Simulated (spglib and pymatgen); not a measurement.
```
CELL_PARAMETERS angstrom
      8.29433     0.00000     0.00000
      0.00000     6.92014     0.00000
     -1.11837     0.00000     6.78766
ATOMIC_POSITIONS crystal
  Tb 0.57655 0.64244 0.82052
  Tb 0.42345 0.35756 0.17948
  Tb 0.42345 0.14244 0.67948
  Tb 0.57655 0.85756 0.32052
  Tb 0.13841 0.55348 0.75075
  Tb 0.86159 0.44652 0.24925
  Tb 0.86159 0.05348 0.74925
  Tb 0.13841 0.94652 0.25075
  S  0.07671 0.27697 0.03019
  S  0.92329 0.72303 0.96981
  S  0.92329 0.77697 0.46981
  S  0.07671 0.22303 0.53019
  S  0.67985 0.13561 0.07422
  S  0.32015 0.86439 0.92578
  S  0.32015 0.63561 0.42578
  S  0.67985 0.36439 0.57422
  O  0.38328 0.08728 0.35061
  O  0.61672 0.91272 0.64939
  O  0.61672 0.58728 0.14939
  O  0.38328 0.41272 0.85061
```

### Question
Give it as an XYZ file.

### Answer

```xyz
20
Lattice="8.2943 0.0000 0.0000 0.0000 6.9201 0.0000 -1.1184 0.0000 6.7877" Properties=species:S:1:pos:R:3 pbc="T T T"
Tb     3.8644     4.4458     5.5694
Tb     3.3115     2.4744     1.2182
Tb     2.7523     0.9857     4.6121
Tb     4.4236     5.9344     2.1756
Tb     0.3084     3.8302     5.0958
Tb     6.8676     3.0900     1.6918
Tb     6.3084     0.3701     5.0857
Tb     0.8676     6.5501     1.7020
S      0.6025     1.9167     0.2049
S      6.5735     5.0035     6.5827
S      7.1326     5.3767     3.1889
S      0.0433     1.5434     3.5988
S      5.5559     0.9384     0.5038
S      1.6201     5.9817     6.2839
S      2.1792     4.3985     2.8901
S      4.9967     2.5216     3.8976
O      2.7869     0.6040     2.3798
O      4.3890     6.3162     4.4078
O      4.9482     4.0641     1.0140
O      2.2278     2.8561     5.7737
```

The structure is the DFT-relaxed one (GGA, GGA+U or r2SCAN) of Materials Project entry mp-982366. Analysis: spglib and pymatgen, 0.01 Å.
